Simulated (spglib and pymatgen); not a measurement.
```yaml
crystal:
  lattice:
    - [-1.88315, 1.88315, 3.14889]
    - [1.88315, -1.88315, 3.14889]
    - [1.88315, 1.88315, -3.14889]
  atoms:
    - { symbol: Ce, position: [0.00000, 0.00000, 0.00000] }
    - { symbol: C, position: [0.60370, 0.60370, 0.00000] }
    - { symbol: C, position: [0.39630, 0.39630, 0.00000] }
```

### Question
Compute the reciprocal basis b1, b2, b3 (a_i·b_j = 2π δ_ij).

### Answer
rows in 1/Å:
```
0.0000  1.6683  0.9977
1.6683  0.0000  0.9977
1.6683  1.6683  0.0000
```

Zone volume 5.553 Å⁻³.

### Question
Reduce the Γ-centred 8×8×8 Monkhorst–Pack mesh by symmetry and time reversal: how many points are left?

### Answer
59 of 512.

### Question
Give a standard band path and its points in this reciprocal basis.

### Answer
One answer among several that fit: the path of Hinuma et al. (seekpath, lattice type tI2): Γ–X, X–P, P–N, N–Γ, Γ–M, M–S, S_0–Γ, X–R, G–M.

```json
[
 {"point": "Γ", "k1": "0.0000", "k2": "0.0000", "k3": "0.0000"},
 {"point": "X", "k1": "0.0000", "k2": "0.0000", "k3": "0.5000"},
 {"point": "P", "k1": "0.2500", "k2": "0.2500", "k3": "0.2500"},
 {"point": "N", "k1": "0.0000", "k2": "0.5000", "k3": "0.0000"},
 {"point": "M", "k1": "0.5000", "k2": "0.5000", "k3": "-0.5000"},
 {"point": "S", "k1": "0.3394", "k2": "0.6606", "k3": "-0.3394"},
 {"point": "S_0", "k1": "-0.3394", "k2": "0.3394", "k3": "0.3394"},
 {"point": "R", "k1": "-0.1788", "k2": "0.1788", "k3": "0.5000"},
 {"point": "G", "k1": "0.5000", "k2": "0.5000", "k3": "-0.1788"}
]
```

Coordinates from mp-2839 of the Materials Project (computed, not measured). (spglib and pymatgen; tolerance 0.01 Å.)
